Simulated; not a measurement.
# Structural relaxation of random alloy of the hcp Co-W line, x = 0.125 (64 atoms), part 2 of 4

Aim: bring random alloy of the hcp Co-W line, x = 0.125 (64 atoms) to a nearby minimum of the energy and see what moves.

Kohn-Sham DFT, PBE, PAW (set soft_2), plane waves.

The cell: 56 Co and 8 W. The host structure and its lattice constant were typed by rule, without a check against the phase diagram. No spin–orbit coupling is included.

So far. Step 2 (Single point at the start): The r.m.s. force component of 0.59 eV/Å sets the starting point.

**3. Cell and atoms relaxed**

The cell is relaxed with the atoms, since the starting lattice needn't suit this functional.

The input, input.yaml:

```yaml
crystal:
  lattice:
    - [10.105, 0.0, 0.0]
    - [-5.0525, 8.75119, 0.0]
    - [0.0, 0.0, 8.2775]
  atoms:
    [... the 64 atom lines of step 2 ...]
magnetization:
  spin_polarized: true
kpoints:
  mp_grid: { grid: [2, 2, 2] }
hamiltonian:
  xc: pbe
scf:
  occupations: { method: fermi_dirac, width: 0.1 }
  lower_state_search: "off"
output:
  forces: true
relax:
  f_tol: 0.04
  max_steps: 150
  cell: {}
```

Run with:

```sh
$ dft run input.yaml --threads 5 --pin off --max-ram 76800MiB --backend cuda --events-out ev --progress --plain --runs-dir out
```

Numbers of over 12 decimals in the logs are rounded to 6 here.

The log of the run:

```text
[...]
GPU FFT provider: cuFFT
GPU libraries: cuBLAS 13.8.2, cuFFT 12.4.0, cuSOLVER 12.3.4
Crystal: 64 atoms, lattice volume = 731.986 Å³
Basis set: ecut = 420 eV, 14271 PW (Γ), exchange–correlation on 144×144×120 points (8 copies of the dense FFT grid, shifted against one another)
Bands: 696, of which v1, the nominal top of the filled ones, is band 532 counted from 1 (531 counted from 0)
Symmetry: 1 space group operations
[...]
k-points: 8
[...]
Starting moments: Σ|m| = 95.2 μB on 56 of 64 sites
[...]
GPU buffer pool allocated for 311040 grid points (all kernels)
[...]
SCF iter   1: F=—  HF=-370191.041366 eV  |F-HF|=—  |Δ(HF+E_count)|=         —  Δρ=1.74e-1 (↑7.39e-2 ↓1.74e-1)  dr2=1.21e3  dr2_m=2.80e1  M=61.459 μB ∫|m|=67.132 μB  β_m=0.30  ethr=3.10e-3  ⟨swp⟩=4.0  Hψ=32398  notcnv=0  defer=867
[...]
SCF iter  44: F=-370139.168649 eV  HF=-370139.168649 eV  |F-HF|=3.59e-8  |Δ(HF+E_count)|=   2.44e-9  Δρ=1.79e-6 (↑1.28e-6 ↓1.79e-6)  dr2=4.57e-8  dr2_m=6.46e-9  M=66.991 μB ∫|m|=79.128 μB  ethr=9.40e-12  ⟨swp⟩=2.0  Hψ=19808  notcnv=0
SCF 1 converged in 44 iterations: F = -370139.168649 eV  dr2 = 4.57e-8
[...]
relax step   1: F+E_penalty+E_count = -370139.16864945 eV  Δ(F+E_penalty+E_count) = +0.000e0 eV  max|allowed force component| = 2.616e0 eV/Å  Δτ_max = 0.0000 Å  P = +0.878 GPa  Ω = 731.986 Å³  (44 SCF iters, dr2 threshold 1.00e-7 eV, accepted)
[...]
relax step   2: F+E_penalty+E_count = -370140.85323100 eV  Δ(F+E_penalty+E_count) = -1.685e0 eV  max|allowed force component| = 8.800e-1 eV/Å  Δτ_max = 0.1042 Å  P = -1.061 GPa  Ω = 732.824 Å³  energy of the carried Pulay correction = -8.326e-4 eV  (21 SCF iters, dr2 threshold 6.40e-6 eV, accepted)
[...]
relax step   3: F+E_penalty+E_count = -370141.33464820 eV  Δ(F+E_penalty+E_count) = -4.814e-1 eV  max|allowed force component| = 1.927e-1 eV/Å  Δτ_max = 0.0774 Å  P = +0.487 GPa  Ω = 725.708 Å³  energy of the carried Pulay correction = +6.262e-3 eV  (25 SCF iters, dr2 threshold 6.40e-6 eV, accepted)
[...]
relax step   4: F+E_penalty+E_count = -370141.34514661 eV  Δ(F+E_penalty+E_count) = -1.050e-2 eV  max|allowed force component| = 1.835e-2 eV/Å  Δτ_max = 0.0181 Å  P = -0.014 GPa  Ω = 727.329 Å³  energy of the carried Pulay correction = +4.641e-3 eV  (16 SCF iters, dr2 threshold 2.32e-6 eV, accepted)
[...]
relax step   5: F+E_penalty+E_count = -370141.34165577 eV  Δ(F+E_penalty+E_count) = +3.491e-3 eV  max|allowed force component| = 1.841e-2 eV/Å  Δτ_max = 0.0000 Å  P = -0.022 GPa  Ω = 727.329 Å³  stress off target by 5.03e-2 GPa  SCF on the basis re-selected at this cell (its energy is not comparable with the rows above)  (17 SCF iters)
[...]
relax step   6: F+E_penalty+E_count = -370141.34202419 eV  Δ(F+E_penalty+E_count) = -3.684e-4 eV  max|allowed force component| = 6.420e-3 eV/Å  Δτ_max = 0.0034 Å  P = +0.003 GPa  Ω = 727.251 Å³  energy of the carried Pulay correction = +7.602e-5 eV  (24 SCF iters, dr2 threshold 6.32e-9 eV, accepted)
[...]
relax step   7: F+E_penalty+E_count = -370141.34186603 eV  Δ(F+E_penalty+E_count) = +1.582e-4 eV  max|allowed force component| = 6.424e-3 eV/Å  Δτ_max = 0.0000 Å  P = +0.003 GPa  Ω = 727.251 Å³  stress off target by 7.57e-3 GPa  SCF on the basis re-selected at this cell (its energy is not comparable with the rows above)  (7 SCF iters)
[...]
SCF converged after 7 iterations
Magnetization: 65.1300 μB (564.5650 up, 499.4350 down)
Absolute magnetization: 77.7566 μB (∫|ρ↑−ρ↓|, with the PAW one-centre terms)
[...]
Per-site moments (μB) at R_I (Å): [(1.116197, 1.004657), (1.195238, 1.004657), (1.218593, 1.008965), (-0.247608, 1.013164), (0.923126, 1.009911), [...]
Free energy (F): -370141.341866 eV
[...]
Internal energy: -370139.088865 eV  (E = F + TS)
E sigma→0 (E₀):  -370140.215365 eV
Entropy (-TS):   -2.253001 eV (-35.203 meV/atom)
Fermi energy:    19.541605 eV
[...]
--- Forces (eV/Å), atoms counted from 1 ---
  atom   1  Co     0.00171199    -0.00093243    -0.00087521
  atom   2  Co    -0.00613349     0.00223441     0.00186243
  atom   3  Co     0.00068287    -0.00060444     0.00015495
  atom   4  W     -0.00193940     0.00115249     0.00181218
  atom   5  Co     0.00215208    -0.00368956     0.00053864
  atom   6  W      0.00081282    -0.00024808    -0.00267620
  atom   7  Co    -0.00059478     0.00077054    -0.00007388
  atom   8  Co    -0.00225904    -0.00418432     0.00526038
  atom   9  Co     0.00106745     0.00387553     0.00141664
  atom  10  Co    -0.00411800    -0.00302950     0.00004729
  atom  11  Co     0.00062023     0.00229261    -0.00022224
  atom  12  Co    -0.00009806    -0.00085700    -0.00203937
  atom  13  W     -0.00149261    -0.00158640     0.00449822
  atom  14  Co     0.00033539    -0.00385322    -0.00065514
[...]
atom  63  Co     0.00072172    -0.00016428    -0.00024415
  atom  64  Co    -0.00247500    -0.00038774    -0.00161454
  max |Σ_I F_I| component: 2.00e-6 eV/Å
--- Stress (GPa, compression-positive) ---
        0.005351      -0.001028      -0.002972
       -0.001028       0.001507       0.002382
       -0.002972       0.002382       0.001048
  P = ⅓ Tr σ = 0.0026 GPa (0.026 kbar)
--- Band table (eV; the first three rows and the last of 16) ---
[...]
--- Relaxed structure (5 steps of the walk, 5 accepted, 2 SCFs on fresh bases) ---
  F+E_penalty+E_count = -370141.34186603 eV   max|allowed force component| = 6.424e-3 eV/Å   (the final SCF, on the basis selected at the relaxed cell)
  cell:  # Å, volume = 727.2506 Å³
    - [10.130456, -0.00112614, -0.016810]
    - [-5.066203, 8.781835, -0.00961493]
    - [-0.013770, -0.017045, 8.175244]
  atoms:
    - { symbol: Co, position: [-0.00469829, 0.997799, 1.005106] }
    - { symbol: Co, position: [0.079633, 0.162723, 0.245359] }
    - { symbol: Co, position: [-0.00394825, 0.996315, 0.499683] }
    - { symbol: W, position: [0.081083, 0.165459, 0.763927] }
[...]
- { symbol: Co, position: [0.828567, 0.911349, 0.751498] }
```

It took 67 s on 1 × NVIDIA H100 80GB HBM3 with 5 threads of AMD EPYC 7R13 (Zen 3), shared host; peak memory 1.7 GiB.

That memory is the host's; the program planned up to 18.9 GiB on the GPU.

The program notes that the band table was not solved further than the SCF left it.

The steps of the relaxation:

| step | energy less that of the first step (eV) | largest force component (eV/Å) | pressure (GPa) | volume (Å³) |
| --- | --- | --- | --- | --- |
| 1 | 0.0000 | 2.6158 | 0.88 | 731.99 |
| 2 | -1.6846 | 0.8800 | -1.06 | 732.82 |
| 3 | -2.1660 | 0.1927 | 0.49 | 725.71 |
| 4 | -2.1765 | 0.0183 | -0.01 | 727.33 |
| 5* | -2.1730 | 0.0184 | -0.02 | 727.33 |
| 6 | -2.1734 | 0.0064 | 0.00 | 727.25 |
| 7* | -2.1732 | 0.0064 | 0.00 | 727.25 |

Relaxation steps marked * repeat the geometry before them on a plane-wave basis chosen anew for their cell, so energy and pressure can jump there.

| cell as run | before | after | change |
| --- | --- | --- | --- |
| a (Å) | 10.105 | 10.130 | +0.3 % |
| b (Å) | 10.105 | 10.138 | +0.3 % |
| c (Å) | 8.277 | 8.175 | -1.2 % |
| α (°) | 90.00 | 90.11 | +0.1 % |
| β (°) | 90.00 | 90.19 | +0.2 % |
| γ (°) | 120.00 | 119.99 | -0.0 % |
| volume (Å³/atom) | 11.44 | 11.36 | -0.6 % |

The atoms that moved most (Å, as changes of fractional coordinates times the final cell):

| atom | dx | dy | dz | length |
| --- | --- | --- | --- | --- |
| W30 | -0.078 | -0.036 | -0.157 | 0.179 |
| W4 | -0.012 | -0.040 | 0.155 | 0.160 |
| W23 | 0.011 | -0.017 | -0.156 | 0.158 |
| W6 | 0.001 | 0.004 | 0.153 | 0.153 |
| W25 | 0.026 | -0.024 | -0.110 | 0.116 |
| W31 | -0.016 | -0.055 | 0.097 | 0.113 |
| Co52 | -0.099 | -0.032 | 0.014 | 0.105 |
| W34 | 0.027 | 0.097 | -0.027 | 0.105 |

The relaxation changed the energy by -34.0 meV/atom, and atoms moved by 0.075 Å r.m.s., 0.18 Å at most.

**4. Distances and neighbours after relaxation**

Bonds before and after, by the cutoffs listed below:

| pair | bonds before | bonds after | mean before (Å) | mean after (Å) | spread before (Å) | spread after (Å) |
| --- | --- | --- | --- | --- | --- | --- |
| Co-Co | 292 | 292 | 2.530 | 2.515 | 0.025 | 0.042 |
| Co-W | 88 | 88 | 2.529 | 2.546 | 0.029 | 0.051 |
| W-W | 4 | 4 | 2.509 | 2.723 | 0.020 | 0.017 |

Density 10.9 g/cm³, 11.36 Å³ an atom.

g(r), total and by pair (bins of 0.1 Å):

| r (Å) | total | Co-Co | Co-W | W-W |
| --- | --- | --- | --- | --- |
| 2.35 | 0.00 | 0.00 | 0.00 | 0.00 |
| 2.45 | 6.75 | 7.67 | 4.02 | 0.00 |
| 2.55 | 9.22 | 8.71 | 11.70 | 0.00 |
| 2.65 | 0.98 | 0.69 | 1.87 | 2.53 |
| 2.75 | 0.11 | 0.00 | 0.00 | 7.31 |
| 2.85 | 0.00 | 0.00 | 0.00 | 0.00 |
| 2.95 | 0.00 | 0.00 | 0.00 | 0.00 |
| 3.05 | 0.00 | 0.00 | 0.00 | 0.00 |
| 3.15 | 0.00 | 0.00 | 0.00 | 0.00 |
| 3.25 | 0.00 | 0.00 | 0.00 | 0.00 |
| 3.35 | 0.02 | 0.00 | 0.00 | 1.59 |
| 3.45 | 0.59 | 0.40 | 0.97 | 4.54 |
| 3.55 | 2.54 | 2.92 | 1.43 | 0.00 |
| 3.65 | 1.06 | 0.95 | 1.55 | 0.00 |
| 3.75 | 0.04 | 0.03 | 0.09 | 0.00 |
| 3.85 | 0.00 | 0.00 | 0.00 | 0.00 |
| 3.95 | 0.13 | 0.02 | 0.50 | 0.00 |
| 4.05 | 0.58 | 0.69 | 0.23 | 0.00 |
| 4.15 | 0.28 | 0.34 | 0.08 | 0.00 |
| 4.25 | 0.57 | 0.44 | 1.00 | 0.99 |
| 4.35 | 5.16 | 5.31 | 4.63 | 4.77 |
| 4.45 | 2.68 | 2.68 | 2.75 | 1.85 |
| 4.55 | 0.17 | 0.05 | 0.50 | 0.86 |
| 4.65 | 0.09 | 0.00 | 0.35 | 0.84 |
| 4.75 | 2.14 | 2.24 | 1.84 | 1.59 |
| 4.85 | 2.21 | 2.43 | 1.38 | 3.09 |
| 4.95 | 0.52 | 0.34 | 1.10 | 0.73 |
| 5.05 | 1.24 | 1.16 | 1.56 | 0.72 |
| 5.15 | 0.61 | 0.66 | 0.44 | 0.69 |
| 5.25 | 0.00 | 0.00 | 0.00 | 0.00 |
| 5.35 | 0.00 | 0.00 | 0.00 | 0.00 |
| 5.45 | 0.00 | 0.00 | 0.00 | 0.00 |
| 5.55 | 0.49 | 0.45 | 0.62 | 0.58 |
| 5.65 | 2.21 | 2.30 | 2.02 | 0.57 |
| 5.75 | 0.69 | 0.62 | 0.90 | 1.10 |
| 5.85 | 0.12 | 0.05 | 0.30 | 1.06 |
| 5.95 | 1.54 | 1.65 | 1.28 | 0.00 |
| 6.05 | 1.24 | 1.25 | 1.20 | 1.47 |
| 6.15 | 0.89 | 0.75 | 1.30 | 1.91 |
| 6.25 | 1.28 | 1.32 | 1.22 | 0.00 |
| 6.35 | 0.72 | 0.77 | 0.57 | 0.45 |
| 6.45 | 1.11 | 1.04 | 1.37 | 0.87 |
| 6.55 | 1.40 | 1.50 | 1.11 | 0.84 |
| 6.65 | 2.56 | 2.33 | 3.32 | 2.85 |

Bonds by pair of elements; cutoffs follow the first minimum of g(r), held within bounds set by covalent radii, and pairs that aren't listed don't count as bonded:

| pair A-B | cutoff (Å) | bonds | mean length (Å) | spread (Å) | shortest (Å) | B about A | A about B |
| --- | --- | --- | --- | --- | --- | --- | --- |
| Co-Co | 3.02 | 292 | 2.52 | 0.042 | 2.42 | 10.4 | 10.4 |
| Co-W | 3.02 | 88 | 2.55 | 0.051 | 2.45 | 1.57 | 11 |
| W-W | 3.05 | 4 | 2.72 | 0.017 | 2.70 | 1 | 1 |

How many atoms have how many bonded neighbours:

| element | mean | 12 |
| --- | --- | --- |
| Co | 12 | 56 |
| W | 12 | 8 |

Counting bonds as in the table, all Co atoms have 12 and all W atoms have 12 bonded neighbours.

[end of part 2 of 4]

[Logs are printed without paths, hosts, clocks, repeated set-up lines and the standing remarks that a program may print on its own settings, such as how far it seeks lower states.]

[Hosts, paths, dates, database ids (printed as entryN), source tags and the programs' standing remarks are cut or masked in the printed files.]
